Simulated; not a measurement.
**A self-consistent single point of Rb3TlF6 (P1, 10 atoms in the cell) with the unnamed code**

Computed with PBE0, default PAW files made with PBE (plane waves; the unnamed code).

Input:

Input for the unnamed code:
```yaml
# Rb3TlF6
crystal:
  lattice:
    - [0.00000000, 4.75026000, 4.75026000]
    - [4.75026000, 0.00000000, 4.75026000]
    - [4.75026000, 4.75026000, 0.00000000]
  atoms:
    - { symbol: Rb, position: [0.74343000, 0.74648900, 0.76578900] }
    - { symbol: Rb, position: [0.25148000, 0.24863700, 0.25079900] }
    - { symbol: Rb, position: [0.50962300, 0.49706400, 0.49383700] }
    - { symbol: Tl, position: [0.00639900, 0.00161400, -0.01072900] }
    - { symbol: F, position: [0.77165100, 0.22831000, 0.21944800] }
    - { symbol: F, position: [0.22516600, 0.76717200, 0.77958300] }
    - { symbol: F, position: [0.23241400, 0.78190000, 0.22792900] }
    - { symbol: F, position: [0.77174000, 0.22340800, 0.76435600] }
    - { symbol: F, position: [0.22417300, 0.23284100, 0.77816400] }
    - { symbol: F, position: [0.76392600, 0.77256500, 0.23082300] }
basis:
  ecutwfc: 420.0
kpoints:
  mp_grid:
    grid: [2, 2, 2]
hamiltonian:
  xc: pbe0
  pseudopotentials:
    kind: paw
scf:
  occupations:
    method: fixed
output:
  forces: true
  eigenvalues: true
  stress: true
```

Output, abridged:

```
WARN output.stress: scf.convergence.dr2_threshold = 1e-7 eV (the SCF's general default) is looser than the 1e-9 eV advised for a printed stress (1e-10 eV for …
WARN output.stress: scf.exx.energy_threshold = 1e-6 eV is looser than the 1e-7 eV advised for a stress under a hybrid functional (1e-8 eV for each atom of the …
WARN dft: RAYON_NUM_THREADS=1 ignored (pool sized by the plan → 1); use --threads N
Pseudopotentials: kind: paw
Pseudopotential: Rb, paw, valence charge 9
Pseudopotential: Tl, paw, valence charge 13
Pseudopotential: F, paw, valence charge 7
davidson cushion auto → on  (no smearing: the cushion is to keep the highest requested band from converging to the state above it …
Crystal: 10 atoms, lattice volume = 214.379 Å³
Basis set: ecut = 420 eV, 4279 PW (Γ), exchange–correlation on 90×90×90 points (8 copies of the dense FFT grid, shifted against one another)
Bands: 51, of which v1, the nominal top of the filled ones, is band 41 counted from 1 (40 counted from 0)
Symmetry: 1 space group operations
Space group: P1 (ITA 1), of the structure as read, at distance tolerance 6.0e-5 Å
k-points: 8
PAW frozen core: Rb, regenerated for the run's functional, and the local potential with it
PAW frozen core: Tl, regenerated for the run's functional, and the local potential with it
PAW frozen core: F, regenerated for the run's functional, and the local potential with it
Initial density: superposition of atomic densities (neutral atoms: chi_scale 0, normalization atom), corrected by the library's trained network
Initial wavefunctions: pseudopotential atomic-orbital guess
Eigensolver: davidson
Functional: x = pbe(κ = 0.804, μ = 0.2195149727645171), c = pbe(β = 0.06672455060314922), warm-up for x = 0.75 pbe(κ = 0.804, μ = 0.2195149727645171) + 0.25 exact, c = pbe(β = 0.06672455060314922)
   [... inner SCF lines left out ...]
SCF 1 stopped early in 3 iterations: F = -26103.512214 eV  dr2 = 7.65e-5
Functional: x = 0.75 pbe(κ = 0.804, μ = 0.2195149727645171) + 0.25 exact, c = pbe(β = 0.06672455060314922)
Exchange kernel: α = 0.2500, full range, Wigner–Seitz truncation, v(0) = 4966.9931 eV·Å³, q-mesh 2×2×2, nearest image of the exchange supercell L = 13.44 Å, …
SCF 2 stopped early in 6 iterations: F = -26110.344524 eV  dr2 = 4.51e-6
hybrid outer 1: dexx = +4.436e-2 eV, tail = 5.56e-5 eV
Exchange kernel: α = 0.2500, full range, Wigner–Seitz truncation, v(0) = 4966.9931 eV·Å³, q-mesh 2×2×2, nearest image of the exchange supercell L = 13.44 Å, …
SCF 3 converged in 6 iterations: F = -26110.344899 eV  dr2 = 1.27e-9
hybrid outer 2: dexx = +1.123e-6 eV, tail = 2.23e-8 eV, Δε = 6.16e-3 eV (about 1.43e-4 eV left of the loop's levels), ΔF = 1.68e-2 eV/Å (tail 1.75e-3)
Exchange kernel: α = 0.2500, full range, Wigner–Seitz truncation, v(0) = 4966.9931 eV·Å³, q-mesh 2×2×2, nearest image of the exchange supercell L = 13.44 Å, …
SCF 4 converged in 2 iterations: F = -26110.344899 eV  dr2 = 4.41e-10
hybrid outer 3: dexx = +8.151e-10 eV, tail = 1.04e-9 eV, Δε = 7.06e-5 eV (about 1.64e-5 eV left of the loop's levels), ΔF = 5.28e-5 eV/Å (tail 2.93e-4)
hybrid SCF converged: 3 outer / 14 inner (+3 warm-up), last move |dexx| = 8.15e-10 eV, tail = 1.04e-9 eV
Stability not checked (fock_operator)
Free energy (F): -26110.344899 eV
Frozen-core exchange: fock
Harris-Foulkes:  -26110.344899 eV  (|F-HF|=2.26e-10)
Internal energy: -26110.344899 eV  (E = F + TS)
E sigma→0 (E₀):  -26110.344899 eV
Fermi energy:    -0.142477 eV
--- Per-component energies (eV) ---
  E_band       = -697.910137
  E_kinetic    = 2175.328040
  E_local      = -7099.252424  (includes V_loc(G=0)·N_el)
  E_nonlocal   = 1269.680585
  E_hartree    = 2565.011616
  E_xc         = -847.173465
  E_vxc        = -898.443434  (∫ρ·V_xc dr)
  E_exx        = -281.760047  (= α·E_x^exact, valence–valence)
  E_paw        = -19215.546362  (= ΣΔE_a)
  E_vpaw       = -711.738218  (= ΣTr[D̂ρ^β])
  E_aug_tail   = 0.012255  (compensation charges beyond the density's cutoff)
  E_ewald      = -4675.954873
  E_core_change = -0.690223  (= ΣΔE_core)
  E_smearing   = -0.000000  (= −TS)
  E_closure    = -0.000000  (closes the sum)
  Σ components = -26110.344899   (vs F -26110.344899, Δ=0.00e0)
--- Forces (eV/Å), atoms counted from 1 ---
  atom   1  Rb    -0.00622614     0.02155702     0.04648505
  atom   2  Rb    -0.08447404    -0.02038913    -0.00472143
  atom   3  Rb     0.11056119    -0.13843373    -0.21963765
  atom   4  Tl     0.70220870     0.24248650    -0.78574373
  atom   5  F     -0.41223797    -0.08397158     0.00039970
  atom   6  F     -0.09619751     0.04068673     0.02163067
  atom   7  F     -0.07160996    -0.64567262    -0.01159357
  atom   8  F     -0.03660991     0.63700315     0.03476513
  atom   9  F     -0.06142389    -0.06089702    -0.06273895
  atom  10  F     -0.04399604     0.00763481     0.98116095
  max |Σ_I F_I| component: 6.17e-6 eV/Å
--- Stress (GPa, compression-positive) ---
        0.335813      -0.077366      -0.031263
       -0.077366      -0.085079      -0.190384
       -0.031263      -0.190384       0.119373
  P = ⅓ Tr σ = 0.1234 GPa (1.234 kbar)
  The stress holds the Pulay correction. Without it, at fixed plane waves, as pw.x and ABINIT print it: P = -0.0575 GPa
--- Band table (eV; the first three rows and the last of 8) ---
  k-point 0: bands = ["-25.3403", "-25.3244", "-23.6424", "-22.1012", "-21.9244", "-21.7551", "-21.7291", "-21.5589", "-21.4845", "-9.1508", "-9.0869", "-8.9796", "-8.9697", "-8.9458", "-8.2518", "-8.2447", "-8.2411", "-8.2256", "-8.2217", [...]
  k-point 1: bands = ["-25.3325", "-25.3292", "-23.6338", "-22.1383", "-21.9529", "-21.7944", "-21.6907", "-21.5360", "-21.4552", "-9.2192", "-9.1534", "-8.9614", "-8.9504", "-8.9205", "-8.2331", "-8.2277", "-8.2191", "-8.2186", "-8.2137", [...]
  k-point 2: bands = ["-25.3323", "-25.3295", "-23.6337", "-22.1450", "-21.9345", "-21.7809", "-21.7261", "-21.5336", "-21.4475", "-9.2226", "-9.1532", "-8.9584", "-8.9487", "-8.9211", "-8.2420", "-8.2365", "-8.2176", "-8.2106", "-8.2055", [...]
  k-point 7: bands = ["-25.3324", "-25.3294", "-23.6342", "-22.1420", "-21.9409", "-21.7901", "-21.6964", "-21.5513", "-21.4466", "-9.2206", "-9.1604", "-8.9627", "-8.9462", "-8.9198", "-8.2401", "-8.2391", "-8.2203", "-8.2099", "-8.2041", [...]
```

The run converged, with 17 iterations in all over 4 SCF loops.

The starting cell comes from a database of computed structures (which also holds hypothetical and non-ambient phases and stackings), without a prior relaxation at this level. Its atoms were displaced at random from the sites of space group no. 225. Spin-orbit coupling is off. Forces in this geometry exceed 1 eV/Å. The unnamed code's pressure includes its estimate of the finite-basis (Pulay) stress.

Cost on one core of a shared machine: roughly 3 min.
